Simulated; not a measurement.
```cif
data_GeY
_chemical_formula_sum 'Y1 Ge1'
_space_group_name_H-M_alt 'Pm-3m'
_space_group_IT_number 221
_space_group_name_Hall '-P 4 2 3'
_cell_length_a 3.54160
_cell_length_b 3.54160
_cell_length_c 3.54160
_cell_angle_alpha 90.000
_cell_angle_beta 90.000
_cell_angle_gamma 90.000
loop_
_atom_site_label
_atom_site_type_symbol
_atom_site_symmetry_multiplicity
_atom_site_Wyckoff_symbol
_atom_site_fract_x
_atom_site_fract_y
_atom_site_fract_z
_atom_site_occupancy
Y1 Y 1 a 0.00000 0.00000 0.00000 1
Ge1 Ge 1 b 0.50000 0.50000 0.50000 1
```

**Question.** List the strongest reflections for Cu Kα1 radiation (λ = 1.54056 Å).

**Answer.** Simulated powder pattern, Cu Kα1, λ = 1.54056 Å (kinematic, ideal powder, no thermal factors, no anomalous dispersion; the 30 strongest lines at most, above 1 %, up to 2θ = 90°):

```csv
2θ (°),d (Å),I/Imax (%),hkl
25.12,3.542,1.0,(100)
35.83,2.504,100,(110)
51.57,1.771,17,(200)
64.38,1.446,35,(211)
75.93,1.252,11,(220)
86.91,1.120,16,(310)
```

Cell and atoms are relaxed ones (PBEsol, not spin-polarised, no dispersion term). The cell is a decorated prototype, which may or may not be a known phase. By spglib and pymatgen, symprec 0.01 Å.
